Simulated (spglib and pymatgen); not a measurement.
Space group I4/mmm (No. 139); a = b = 4.1043 Å, c = 12.2615 Å, α = β = γ = 90.00°

```csv
atom,site,symmetry,x,y,z
Sr,2a,4/mmm,0.0000,0.0000,0.0000
Cr,4d,-4m2,0.0000,0.5000,0.2500
As,4e,4mm,0.0000,0.0000,0.3584
```

Generate every atomic position in the conventional cell.

10 atoms, in fractional coordinates:

```tsv
atom	x	y	z
Sr	0.0000	0.0000	0.0000
Sr	0.5000	0.5000	0.5000
Cr	0.0000	0.5000	0.2500
Cr	0.0000	0.5000	0.7500
Cr	0.5000	0.0000	0.2500
Cr	0.5000	0.0000	0.7500
As	0.0000	0.0000	0.3584
As	0.0000	0.0000	0.6416
As	0.5000	0.5000	0.1416
As	0.5000	0.5000	0.8584
```

Structure: Materials Project mp-570031, relaxed with DFT. Worked out with spglib and pymatgen to 0.01 Å.
